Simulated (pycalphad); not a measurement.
An equivalent pycalphad script:

```python
from pycalphad import Database, equilibrium, calculate, variables as v
import numpy as np
db = Database('COST507.tdb')
comps = ['CU', 'ZN', 'VA']
phases = ['BCC_B2', 'CUZN_GAMMA', 'FCC_A1', 'HCP_A3', 'HCP_ZN', 'LIQUID']
eq = equilibrium(db, comps, phases, {v.X('ZN'): 0.0112, v.T: np.arange(1450, 349, -20), v.P: 101325, v.N: 1}, output=['HM', 'SM'])
```

Computed with pycalphad from the COST 507 light-alloy database (1999), at 1 atm. No gas phase is included, though pure Zn would boil below 1450 K. The data set is of 1999 and partly superseded. Phase fractions are per mole of atoms. Diffusion is slow at the low end, where real alloys seldom reach equilibrium.

Results at three of the temperatures:

```
T = 1190.00 K, P = 101325 Pa, N = 1 mol of atoms
G = -60237 J/mol, H = 24047 J/mol, S = 70.83 J/(mol K)  (SER reference)
chemical potentials (J/mol): Cu -59308, Zn -142275
phase             fraction      x(Cu)      x(Zn)
FCC_A1              1.0000     0.9888     0.0112
```

```
T = 1090.00 K, P = 101325 Pa, N = 1 mol of atoms
G = -53281 J/mol, H = 21136 J/mol, S = 68.27 J/(mol K)  (SER reference)
chemical potentials (J/mol): Cu -52405, Zn -130606
phase             fraction      x(Cu)      x(Zn)
FCC_A1              1.0000     0.9888     0.0112
```

```
T = 630.00 K, P = 101325 Pa, N = 1 mol of atoms
G = -25114 J/mol, H = 8268 J/mol, S = 52.99 J/(mol K)  (SER reference)
chemical potentials (J/mol): Cu -24479, Zn -81145
phase             fraction      x(Cu)      x(Zn)
FCC_A1              1.0000     0.9888     0.0112
```

Changes of the phase set, refined by bisection:

```json
[
 {"T (K)": "1353.9", "phases above": "liquid", "phases below": "fcc + liquid"},
 {"T (K)": "1352.4", "phases above": "fcc + liquid", "phases below": "fcc"}
]
```

FCC_A1 is fcc. In Cu-Zn the hcp model also describes the ε phase near CuZn₄.
